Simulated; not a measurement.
# Variants of one calculation on SnF2 (Pa-3, 12 atoms in the cell)

```xyz
12
Lattice="5.0496 0.0000 0.0000 0.0000 5.0496 0.0000 0.0000 0.0000 5.0496" Properties=species:S:1:pos:R:3 pbc="T T T"
Sn     0.0000     0.0000     0.0000
Sn     2.5248     2.5248     0.0000
Sn     0.0000     2.5248     2.5248
Sn     2.5248     0.0000     2.5248
F      1.9446     1.9446     1.9446
F      4.4694     0.5802     3.1050
F      3.1050     4.4694     0.5802
F      0.5802     3.1050     4.4694
F      3.1050     3.1050     3.1050
F      0.5802     4.4694     1.9446
F      1.9446     0.5802     4.4694
F      4.4694     1.9446     0.5802
```

Base run A: the program with revPBE, default PAW files made with PBE, self-consistent single point.

Its settings: basis.ecutwfc = 420 eV; kpoints.mp_grid.grid = 4 4 4; hamiltonian.xc = revpbe; hamiltonian.pseudopotentials = {kind: paw} (the program's default PAW files); scf.occupations.method = gaussian; scf.occupations.width = 0.136 eV.

The starting cell was generated: these elements placed on a structure prototype, without a prior relaxation; it need not be a known phase or ordering of this composition. In the base run, with a pressure of about 96 GPa the cell is away from its equilibrium volume at this level. In the base run, forces exceed 1 eV/Å. The program's pressure includes its estimate of the finite-basis (Pulay) stress.

ΔF is the free energy per atom less that of run A. A dash stands where there is no value to compare (another energy zero or no entropy term, no result, no spin, no clean gap, or a mesh too coarse for one). 

Runs B sample the zone with one or two k-points, far too few for so small a cell.

Runs:
- B: kpoints.mp_grid.grid: 4 4 4 → 1 1 1
- C: scf.convergence.dr2_threshold: default (1e-07 eV) → 0.0001 eV
- D: scf.occupations.method: gaussian → fermi_dirac; scf.occupations.width: 0.136 eV → 0.3 eV
- E: crystal.symmetry.detect: default → false
- F: scf.occupations.width: 0.136 eV → 0.2 eV
- G: scf.mixing.algorithm: default (the program chose MSR1) → anderson; scf.mixing.beta: default → 0.7
- H: scf.mixing.preconditioner: default (the program chose Resta) → local_kerker

```json
[
 {"run": "A", "ΔF (meV/atom)": "0.00", "pressure (GPa)": "95.71", "largest force (eV/Å)": "1.292", "gap on the mesh (eV)": "1.166", "k-points": "11"},
 {"run": "B", "ΔF (meV/atom)": "-45.1", "pressure (GPa)": "97.77", "largest force (eV/Å)": "0.140", "gap on the mesh (eV)": "2.768", "k-points": "1"},
 {"run": "C", "ΔF (meV/atom)": "0.00", "pressure (GPa)": "95.71", "largest force (eV/Å)": "1.292", "gap on the mesh (eV)": "1.166", "k-points": "11"},
 {"run": "D", "ΔF (meV/atom)": "-3.7", "pressure (GPa)": "95.38", "largest force (eV/Å)": "1.284", "gap on the mesh (eV)": "–", "k-points": "11"},
 {"run": "E", "ΔF (meV/atom)": "0.00", "pressure (GPa)": "95.71", "largest force (eV/Å)": "1.292", "gap on the mesh (eV)": "1.166", "k-points": "36"},
 {"run": "F", "ΔF (meV/atom)": "0.00", "pressure (GPa)": "95.71", "largest force (eV/Å)": "1.292", "gap on the mesh (eV)": "1.166", "k-points": "11"},
 {"run": "G", "ΔF (meV/atom)": "0.00", "pressure (GPa)": "95.71", "largest force (eV/Å)": "1.292", "gap on the mesh (eV)": "1.166", "k-points": "11"},
 {"run": "H", "ΔF (meV/atom)": "0.00", "pressure (GPa)": "95.71", "largest force (eV/Å)": "1.292", "gap on the mesh (eV)": "1.166", "k-points": "11"}
]
```

Run F against A: The free energy hardly moves (within 1 meV/atom), the pressure stays at 95.71 GPa, the largest force stays at 1.292 eV/Å and the gap on the mesh stays at 1.166 eV.

Run B against A: The free energy falls by 45.1 meV/atom, the pressure goes from 95.71 to 97.77 GPa, the largest force goes from 1.292 to 0.140 eV/Å and the gap on the mesh goes from 1.166 to 2.768 eV.

Run D against A: The free energy drops by 3.7 meV/atom, the pressure goes from 95.71 to 95.38 GPa and the largest force moves little (1.292 to 1.284 eV/Å).

Keys are those of the program.
